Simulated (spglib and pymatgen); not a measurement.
Total pair distribution g(r) of the ideal crystal, all pairs weighted alike, broadened by a Gaussian of σ = 0.08 Å:

```
r (Å) | g(r)
      2.0 |  0.00
      2.1 | # 0.07
      2.2 | ########### 0.87
      2.3 | ############################## 2.39
      2.4 | ############################# 2.29
      2.5 | ######################### 1.98
      2.6 | ################# 1.32
      2.7 | ############### 1.16
      2.8 | ######################### 1.98
      2.9 | ########################## 2.08
      3.0 | ####################### 1.82
      3.1 | ########## 0.80
      3.2 | ## 0.16
      3.3 | ##### 0.37
      3.4 | ####### 0.56
      3.5 | ###### 0.48
      3.6 | ######### 0.71
      3.7 | ########## 0.77
      3.8 | ############## 1.12
      3.9 | ##################### 1.64
      4.0 | ################### 1.51
      4.1 | ########### 0.91
      4.2 | #### 0.35
      4.3 | ###### 0.50
      4.4 | ############# 1.07
      4.5 | ################### 1.50
      4.6 | ############### 1.18
      4.7 | ############## 1.08
      4.8 | ########### 0.89
      4.9 | ######## 0.68
      5.0 | ########## 0.77
      5.1 | ######### 0.72
      5.2 | ####### 0.60
      5.3 | ############ 0.94
      5.4 | ############# 1.07
      5.5 | ################ 1.25
      5.6 | ################### 1.48
      5.7 | ############# 1.03
      5.8 | ################ 1.24
      5.9 | #################### 1.61
      6.0 | ################### 1.50
```

### Question
To which candidate does the pair distribution belong?
A) Tb6RhBr10, P-1 (No. 2), a = 7.3380 Å, b = 9.0747 Å, c = 9.2312 Å, α = 108.42°, β = 97.04°, γ = 105.55°
B) Tb2P7Rh12, P-3 (No. 147), a = b = 9.5214 Å, c = 3.8639 Å, α = β = 90.00°, γ = 120.00°
C) Tb2Mn12P7, P-6 (No. 174), a = b = 9.3147 Å, c = 3.6048 Å, α = β = 90.00°, γ = 120.00°
D) Tb(P3Ru)4, Im-3 (No. 204), a = b = c = 8.0823 Å, α = β = γ = 90.00°

### Answer
B, Tb2P7Rh12, P-3 (No. 147), a = b = 9.5214 Å, c = 3.8639 Å, α = β = 90.00°, γ = 120.00°

Other candidates: Tb6RhBr10, DFT-relaxed, Materials Project mp-1189825; Tb(P3Ru)4, DFT-relaxed, Materials Project mp-13245; Tb2Mn12P7, DFT-relaxed, Materials Project mp-1191573.

Coordinates from mp-1217817 of the Materials Project (computed, not measured). Analysis: spglib and pymatgen, 0.01 Å.
